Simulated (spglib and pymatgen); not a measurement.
# NaNb(CuS$_{2}$)$_{2}$: one structure

This cell was written in a non-standard basis with a shifted origin.

```
NaNb(CuS2)2
1.0
    4.52560     4.92631    10.19626
    5.62140     7.68198     1.36633
   -3.61951     1.51189     6.39114
Cu Na Nb S
4 2 2 8
Direct
  0.38023   0.74271   0.86717
  0.75152   0.15982   0.74588
  0.16863   0.53111   0.57877
  0.75152   0.15982   0.24588
  0.21044   0.06298   0.53696
  0.84836   0.70090   0.39904
  0.88593   0.24913   0.36147
  0.66221   0.02541   0.08519
  0.00254   0.89684   0.74486
  0.42152   0.27586   0.07575
  0.63548   0.48982   0.36179
  0.42152   0.27586   0.57601
  0.82030   0.67092   0.92710
  0.63548   0.48982   0.86205
  0.01450   0.90880   0.23290
  0.24042   0.09104   0.00698
```

Q: Find the space group, the conventional cell and the occupied Wyckoff positions.

A: Orthorhombic, point group mm2, Pearson symbol oS32; the primitive cell holds 16 atoms. Sites, in one of the equivalent choices of origin:

Space group Ama2 (No. 40); a = 7.499 Å, b = 18.423 Å, c = 5.525 Å, α = 90.00°, β = 90.00°, γ = 90.00°

```
atom  site  symmetry       x       y       z
----  ----  --------  ------  ------  ------
Na      4b       m..  0.7500  0.1810  0.0072
Nb      4b       m..  0.2500  0.1119  0.7519
Cu      4b       m..  0.2500  0.1058  0.2523
Cu      4a       ..2  0.0000  0.0000  0.7294
S       4b       m..  0.2500  0.0060  0.9864
S       8c         1  0.0001  0.3930  0.0063
S       4b       m..  0.2500  0.2101  0.0082
```

Coordinates from mp-1189564 of the Materials Project (computed, not measured). By spglib and pymatgen, symprec 0.01 Å.
